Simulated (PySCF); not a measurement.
Computed properties of BeF, SMILES [Be+][F], charge +1

BeF, SMILES [Be+][F], charge +1. Geometry optimised at PBE0-D3(BJ)/def2-TZVPD. The multiplicity is an assumed one; other spin states were not compared. Other conformers were not sampled. All values are computed for the isolated molecule unless a solvent is named; none is compared with measurement here.

**Structure.** The optimised structure has C∞v symmetry. All 1 harmonic modes at PBE0-D3(BJ)/def2-TZVPD (PySCF) are real, so it is a minimum.

**Vibrations.** The strongest infrared lines (harmonic, unscaled, degenerate partners summed) lie at 1431 cm⁻¹ (260 km/mol, Be 68 %, F 32 %). The softest mode is at 1431 cm⁻¹ and the zero-point energy is 2.0 kcal/mol.

**Electronic structure.** M06-2X/def2-TZVPD (PySCF) places the frontier levels at -21.41 and -11.01 eV, a gap of 10.40 eV and a mean polarisability of 6.8 bohr³.

**Excitations.** TDA-CAM-B3LYP/def2-TZVPD (PySCF) has S1 at 6.22 eV (199 nm, f = 0.044, weak); the most intense of the 10 singlets computed lies at 12.66 eV (f = 0.29). Strengths of degenerate partners are summed. T1 (TDA) is at 6.02 eV, 0.20 eV under S1. No vertical singlet excitation falls in the visible range (under 3.1 eV).

**NMR.** GIAO shifts at HF/pcSseg-2 (PySCF) (non-relativistic, atoms alike by connectivity averaged): ¹⁹F at -87.5 ppm against CFCl3.
